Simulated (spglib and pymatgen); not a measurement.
NbBr3O: a form to analyse

NbBr3O: tetragonal, a = 11.8754 Å, b = 11.8754 Å, c = 3.9384 Å, α = 90.00°, β = 90.00°, γ = 90.00°.

**Question.** Compute d for (2 -2 3) and (113) and their interplanar angle.

**Answer.** d(2 -2 3) = 1.253 Å, d(113) = 1.297 Å, angle between normals 19.4°; both lie in the zone [-9 -3 4].

**Question.** Compute d for (2 -1 3) and (1 2 -2) and their interplanar angle.

**Answer.** d(2 -1 3) = 1.274 Å, d(1 2 -2) = 1.846 Å, angle between normals 155.5°; both lie in the zone [-4 7 5].

**Question.** Give the spacings of the planes (203) and (1 1 -1) and the angle between them.

**Answer.** d(203) = 1.282 Å, d(1 1 -1) = 3.566 Å, angle between normals 145.0°; both lie in the zone [-3 5 2].

Structure: Materials Project mp-606393, relaxed with DFT. By spglib and pymatgen, symprec 0.01 Å.
